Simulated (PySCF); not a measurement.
Gas-phase reaction: Cu + Cl = CuCl

Computed with PySCF and rigid-rotor harmonic-oscillator thermochemistry at 1 bar. 'Table' is the NASA 1993 thermochemical table (part measured, part estimated). † marks an energy on the PBE0/def2-TZVP geometry and frequencies. MP2 and CCSD(T) freeze the core. Open shells (unrestricted): Cu (multiplicity 2), Cl (multiplicity 2, electronic degeneracy 6); the rest are closed-shell singlets. Spin-orbit splitting is ignored; it lowers the true energy and changes the entropy of Cl. Cu: all electrons, no relativistic terms. MP2 isn't extrapolated to the basis-set limit; its ΔH°(298 K) is -349.9 kJ in def2-SVP and -371.8 kJ in def2-TZVPP. CCSD(T) isn't extrapolated to the basis-set limit; its ΔH°(298 K) is -331.9 kJ in def2-SVP and -348.4 kJ in def2-TZVPP. The harmonic model lacks anharmonicity and excited electronic states, which grow with temperature; levels with a mode under 35 cm⁻¹ are left out. The table's entry may be an old estimate for CuCl (not checked at source). Warning, large T1 diagnostic: CuCl (CCSD(T)/def2-TZVPP†).

log10 K (1 bar standard state):

```csv
T (K),table,BLYP/def2-TZVP†,CCSD(T)/def2-TZVPP†,MP2/def2-SVP†,MP2/def2-TZVPP†,PBE/def2-TZVP†
800,19.0,16.4,17.6,17.7,19.1,18.1
1000,14.1,12.1,13.0,13.1,14.2,13.4
1200,10.9,9.2,9.9,10.0,10.9,10.3
1600,6.8,5.5,6.1,6.1,6.8,6.3
1800,5.4,4.3,4.8,4.8,5.5,5.0
```
Ten kJ in ΔG° is worth 0.65 decades in K at 800 K and 0.29 at 1800 K.
